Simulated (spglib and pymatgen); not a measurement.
**Pr2Mg: one structure**

An unreduced description of a crystal follows.

```yaml
crystal:
  lattice:
    - [-5.74520, -6.70443, -6.01210]
    - [1.17121, -1.08956, 5.43534]
    - [0.95365, 8.86679, 1.57193]
  atoms:
    - { symbol: Mg, position: [0.23910, 0.64188, 0.25431] }
    - { symbol: Mg, position: [0.37912, 0.28190, 0.11429] }
    - { symbol: Pr, position: [0.03698, 0.93976, 0.45643] }
    - { symbol: Pr, position: [0.89520, 0.29798, 0.59821] }
    - { symbol: Pr, position: [0.72302, 0.62580, 0.77039] }
    - { symbol: Pr, position: [0.58124, 0.98402, 0.91217] }
```

Task: Reduce this cell to its standard setting and name the space group.

Result: Orthorhombic, point group mmm, Pearson symbol oS12; the primitive cell holds 6 atoms. Sites, in one of the equivalent choices of origin:

Space group Cmcm (No. 63); a = 3.905 Å, b = 17.685 Å, c = 5.666 Å, α = β = γ = 90.00°

```tsv
atom	site	symmetry	x	y	z
Pr	4c	m2m	0.0000	0.0861	0.7500
Pr	4c	m2m	0.0000	0.2279	0.2500
Mg	4c	m2m	0.0000	0.5700	0.2500
```

The structure is the DFT-relaxed one (GGA, GGA+U or r2SCAN) of Materials Project entry mp-1186685. Worked out with spglib and pymatgen to 0.01 Å.
